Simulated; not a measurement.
# Habitual settings against a tight run: Nb₂B₃ (P1, 10 atoms in the cell)

Self-consistent single point.

```
Nb2B3
1.0
    1.66093    -9.79124     0.00000
    1.66093     9.79124     0.00000
    0.00000     0.00000     3.13796
Nb B
4 6
Direct
  0.55699   0.42153   0.71221
  0.43357   0.57267   0.28277
  0.32188   0.72722   0.78139
  0.69420   0.29809   0.26876
  0.97040   0.01563   0.73090
  0.03826   0.99566   0.21498
  0.89671   0.13692   0.72721
  0.11529   0.87431   0.27878
  0.14961   0.81100   0.76953
  0.82308   0.14697   0.23347
```

Level of theory: PBEsol, PAW files made with PBE (plane waves).

Base settings: basis.ecutwfc = 420 eV; kpoints.mp_grid.grid = 5 5 6; hamiltonian.xc = pbesol; hamiltonian.pseudopotentials = {kind: paw} (the program's default PAW files); scf.occupations.method = fermi_dirac; scf.occupations.width = 0.05 eV.

Tight run (finer mesh or higher cutoff; not a proven limit): basis.ecutwfc: 420 eV → 590 eV; kpoints.mp_grid.grid: 5 5 6 → 7 7 9; scf.convergence.dr2_threshold: default (1e-07 eV) → 1e-09 eV. It gave Fermi level (on the code's own zero) 17.78 eV; pressure -3.45 GPa; largest force (vector length) 2.105 eV/Å.

Quick runs, as changes from the base:
- A: the base itself
- B: basis.ecutwfc: 420 eV → 335 eV; kpoints.mp_grid.grid: 5 5 6 → 2 2 2; scf.occupations.method: fermi_dirac → cold; scf.occupations.width: 0.05 eV → 0.2 eV; kpoints.mp_grid.shift: default → 0.5 0.5 0.5
- C: kpoints.mp_grid.grid: 5 5 6 → 4 4 4
- D: basis.ecutwfc: 420 eV → 210 eV; kpoints.mp_grid.grid: 5 5 6 → 4 4 4; scf.occupations.method: fermi_dirac → methfessel_paxton; scf.occupations.width: 0.05 eV → 0.272 eV; scf.convergence.dr2_threshold: default (1e-07 eV) → 0.0001 eV
- E: basis.ecutwfc: 420 eV → 250 eV; kpoints.mp_grid.grid: 5 5 6 → 6 6 6; scf.occupations.method: fermi_dirac → cold; scf.occupations.width: 0.05 eV → 0.2 eV; scf.convergence.dr2_threshold: default (1e-07 eV) → 0.001 eV
- F: basis.ecutwfc: 420 eV → 250 eV; kpoints.mp_grid.grid: 5 5 6 → 3 3 3; hamiltonian.xc: pbesol → lda; scf.occupations.method: fermi_dirac → cold; scf.occupations.width: 0.05 eV → 0.2 eV; scf.convergence.dr2_threshold: default (1e-07 eV) → 0.0001 eV [LDA (PW92)]

Energies are extrapolated to zero smearing width, which holds to low order in the width alone.

Dashes: energy of F, another energy zero.

† marks runs with another functional, U, potentials or spin treatment: their distance from the tight run is not a convergence error alone.

The count of work is k-points × plane waves × bands × iterations; it is no time. 

Pressures in the table are the program's without its Pulay estimate, at a fixed set of plane waves; the tight run's value above holds the estimate.

The starting cell comes from a database of computed structures (which also holds hypothetical and non-ambient phases and stackings), without a prior relaxation at this level. Its atoms were displaced at random from the sites of space group no. 63. Spin polarisation is off. In the base run, with a pressure of about -3 GPa the cell is away from its equilibrium volume at this level. In the base run, forces exceed 1 eV/Å. Without a gap this mesh is coarse (it stands for a supercell whose shortest vector is 17 Å).

```tsv
run	energy less tight (meV/atom)	pressure less tight (GPa)	largest miss in a force vector (eV/Å)	count of work / tight
A	1.4	-0.05	0.089	0.19
B	48.1	0.32	0.981	0.0070
C	11.4	0.14	0.200	0.088
D	790.2	-52.77	0.293	0.024
E	212.0	-17.30	0.114	0.097
F†	–	-22.62	0.284	0.012
```

Among the runs at the tight run's level, the energy misses run from 1.4 to 790.2 meV/atom.

Keys are those of the program.
